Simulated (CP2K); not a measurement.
Input and output of a self-consistent single point for the (110) slab of ZnS (cut from a parent of space group no. 216; 8 atoms in the cell) (CP2K).

Method: PBE, GPW, DZVP-MOLOPT-SR-GTH basis, GTH-PBE potentials (GTH_POTENTIALS) (CP2K).

The change in words: vacuum of 6 angstrom (first run: 14 Å); SURFACE_DIPOLE_CORRECTION: default → T. Reference geometry:
```
CELL_PARAMETERS angstrom
      5.43705     0.00000     0.00000
      0.00000     3.84457     0.00000
      0.00000     0.00000    19.76689
ATOMIC_POSITIONS crystal
  S  0.25000 0.25000 0.35413
  S  0.75000 0.75000 0.45138
  S  0.25000 0.25000 0.54862
  S  0.75000 0.75000 0.64587
  Zn 0.00000 0.25000 0.45138
  Zn 0.50000 0.75000 0.35413
  Zn 0.00000 0.25000 0.64587
  Zn 0.50000 0.75000 0.54862
```

Reference input (self-consistent single point, DFT PBE, GPW, DZVP-MOLOPT-SR-GTH basis, GTH-PBE potentials (GTH_POTENTIALS)): CUTOFF = 600 Ry; REL_CUTOFF = 40 Ry; SMEAR/METHOD = FERMI_DIRAC; ELECTRONIC_TEMPERATURE = 232.09 K; KPOINTS/SCHEME = MONKHORST-PACK 2 3 1; GAMMA_CENTERED = T; XC_FUNCTIONAL = PBE; S/BASIS_SET = DZVP-MOLOPT-SR-GTH-q6; S/POTENTIAL = GTH-PBE-q6; Zn/BASIS_SET = DZVP-MOLOPT-SR-GTH-q12; Zn/POTENTIAL = GTH-PBE-q12; METHOD = GPW. This run's input differs from it in these lines:

```diff
@@ -11,2 +11,4 @@
     POTENTIAL_FILE_NAME GTH_POTENTIALS
+    SURFACE_DIPOLE_CORRECTION T
+    SURF_DIP_DIR Z
     &QS
@@ -64,3 +66,3 @@
     &CELL
-      ABC 5.43705000 3.84457500 19.76688700
+      ABC 5.43705000 3.84457500 11.76687100
       ALPHA_BETA_GAMMA 90.00000000 90.00000000 90.00000000
@@ -70,10 +72,10 @@
       SCALED
-      S        0.25000000     0.25000000     0.35412800
-      S        0.75000000     0.75000000     0.45137600
-      S        0.25000000     0.25000000     0.54862400
-      S        0.75000000     0.75000000     0.64587200
-      Zn       0.00000000     0.25000000     0.45137600
-      Zn       0.50000000     0.75000000     0.35412800
-      Zn       0.00000000     0.25000000     0.64587200
-      Zn       0.50000000     0.75000000     0.54862400
+      S        0.25000000     0.25000000     0.25495300
+      S        0.75000000     0.75000000     0.41831800
+      S        0.25000000     0.25000000     0.58168200
+      S        0.75000000     0.75000000     0.74504700
+      Zn       0.00000000     0.25000000     0.41831800
+      Zn       0.50000000     0.75000000     0.25495300
+      Zn       0.00000000     0.25000000     0.74504700
+      Zn       0.50000000     0.75000000     0.58168200
     &END COORD
```

The program printed (abridged):

```
 SCF WAVEFUNCTION OPTIMIZATION

  Step     Update method      Time    Convergence         Total energy    Change

 *******************************************************************************
 *   ___                                                                       *
 *  /   \                                                                      *
 * [ABORT]                                                                     *
 *  \___/       Dipole correction needs more vacuum space above the surface    *
 *    |                                                                        *
   [... lines left out ...]
 * / \                                                    surface_dipole.F:207 *
 *******************************************************************************

 ===== Routine Calling Stack =====

            9 calc_dipsurf_potential
            8 qs_ks_build_kohn_sham_matrix
            7 rebuild_ks_matrix
            6 qs_ks_update_qs_env
            5 scf_env_do_scf_inner_loop
            4 scf_env_do_scf
            3 qs_energies
            2 qs_forces
            1 CP2K
Abort(1) on node 0 (rank 0 in comm 0): application called MPI_Abort(MPI_COMM_WORLD, 1) - process 0
```

The program stopped with an error. 

The starting cell has typed, rounded lattice constants, without a prior relaxation at this level. The slab is cut from that crystal, and its faces are unrelaxed. Its lattice was rescaled by up to half a per cent. Values carry the incompleteness of an atom-centred basis.
